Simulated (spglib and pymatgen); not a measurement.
ZrBRh₃ in Pm-3m

```cif
data_BRh3Zr
_chemical_formula_sum 'Zr1 B1 Rh3'
_space_group_name_H-M_alt 'Pm-3m'
_space_group_IT_number 221
_space_group_name_Hall '-P 4 2 3'
_cell_length_a 4.11326
_cell_length_b 4.11326
_cell_length_c 4.11326
_cell_angle_alpha 90.000
_cell_angle_beta 90.000
_cell_angle_gamma 90.000
loop_
_atom_site_label
_atom_site_type_symbol
_atom_site_symmetry_multiplicity
_atom_site_Wyckoff_symbol
_atom_site_fract_x
_atom_site_fract_y
_atom_site_fract_z
_atom_site_occupancy
Zr1 Zr 1 a 0.00000 0.00000 0.00000 1
B1 B 1 b 0.50000 0.50000 0.50000 1
Rh1 Rh 3 c 0.00000 0.50000 0.50000 1
```

### Question
Describe the stacking of atomic layers parallel to (001) and the surface mesh of an ideal cut.

### Answer
Surface mesh 4.113 Å × 4.113 Å, angle 90.0°, area 16.92 Å². The stacking repeats (up to a lateral shift) every 4.113 Å. Layers (atoms within 0.1 Å grouped), per mesh:

| layer | height (Å) | atoms | gap to next (Å) |
|---|---|---|---|
| 1 | 0.00 | B Rh2 | 2.06 |
| 2 | 2.06 | Rh Zr | 2.06 |

Coordinates from mp-1068661 of the Materials Project (computed, not measured). By spglib and pymatgen, symprec 0.01 Å.
